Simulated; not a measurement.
```cif
data_Fe4Si8
_chemical_formula_sum 'Fe4 Si8'
_space_group_name_H-M_alt 'Fm-3m'
_space_group_IT_number 225
_space_group_name_Hall '-F 4 2 3'
_cell_length_a 5.38654
_cell_length_b 5.38654
_cell_length_c 5.38654
_cell_angle_alpha 90.000
_cell_angle_beta 90.000
_cell_angle_gamma 90.000
loop_
_atom_site_label
_atom_site_type_symbol
_atom_site_symmetry_multiplicity
_atom_site_Wyckoff_symbol
_atom_site_fract_x
_atom_site_fract_y
_atom_site_fract_z
_atom_site_occupancy
Fe1 Fe 4 a 0.00000 0.00000 0.00000 1
Si1 Si 8 c 0.25000 0.25000 0.25000 1
```

Q: List the strongest reflections for neutron radiation (λ = 1.5401 Å).

A: Simulated powder pattern, neutron, λ = 1.5401 Å (kinematic, ideal powder, no thermal factors, coherent scattering alone; the 30 strongest lines at most, above 1 %, up to 2θ = 90°):

| 2θ (°) | d (Å) | I/Imax (%) | hkl |
|---|---|---|---|
| 28.67 | 3.110 | 48 | (111) |
| 47.70 | 1.904 | 100 | (220) |
| 56.61 | 1.624 | 43 | (311) |
| 69.76 | 1.347 | 28 | (400) |
| 77.09 | 1.236 | 28 | (331) |
| 88.91 | 1.100 | 85 | (422) |

The structure was relaxed: PBE, not spin-polarised, no dispersion term. These elements were put into this structure type; it need not be a real phase. (spglib and pymatgen; tolerance 0.01 Å.)
